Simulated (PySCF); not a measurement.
The same groups moved round the core (butadiene amino+boryl). Gas-phase values, no solvent. One relaxed conformer stands for each flexible species; it need not be the lowest. Strings in code marks are SMILES.

Computed with PBE0-D4/def2-TZVP in PySCF. Excitations are Tamm–Dancoff values on a coarser integration grid. The basis has no diffuse functions, so Rydberg states are missing or too high.

A: `C=C/C(B)=C\N`
B: `B/C(N)=C\C=C`
C: `BC(=C)/C=C/N`
D: `B/C(N)=C/C=C`
E: `B/C=C/C(=C)N`
F: `B/C=C(/N)C=C`

Task: Which member has the highest S1 oscillator strength?

Result: F (0.558); next is D (0.445).
